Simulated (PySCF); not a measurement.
Gas-phase reaction: WO2F2 + 4 F2 = WF6 + 2 F2O

Computed with PySCF and rigid-rotor harmonic-oscillator thermochemistry at 1 bar. † marks an energy on the PBE0/def2-TZVP geometry and frequencies. MP2 and CCSD(T) freeze the core. All species are closed-shell singlets. B3LYP is the form with VWN-RPA correlation. W: scalar-relativistic def2 core potential, no spin-orbit coupling. WO2F2: computed as isolated molecules; such fragments, hydroxides, amides, oligomers or adducts are transient or little studied in the gas. MP2 isn't extrapolated to the basis-set limit. CCSD(T) isn't extrapolated to the basis-set limit. Warning, large T1 diagnostic: WF6, WO2F2 (CCSD(T)/def2-SVP†).

```json
[
 {"level": "B3LYP/def2-TZVP†", "ΔH°(298 K), kJ": "-733"},
 {"level": "BLYP/def2-TZVP†", "ΔH°(298 K), kJ": "?"},
 {"level": "CCSD(T)/def2-SVP†", "ΔH°(298 K), kJ": "-663"},
 {"level": "HF/def2-TZVP†", "ΔH°(298 K), kJ": "-762"},
 {"level": "MP2/def2-SVP†", "ΔH°(298 K), kJ": "?"},
 {"level": "PBE/def2-TZVP†", "ΔH°(298 K), kJ": "?"},
 {"level": "ωB97X-V/def2-TZVP†", "ΔH°(298 K), kJ": "-764"}
]
```

Question: What belongs in the gaps?

Answer: 
- BLYP/def2-TZVP†, ΔH°(298 K), kJ: -716
- MP2/def2-SVP†, ΔH°(298 K), kJ: -633
- PBE/def2-TZVP†, ΔH°(298 K), kJ: -745
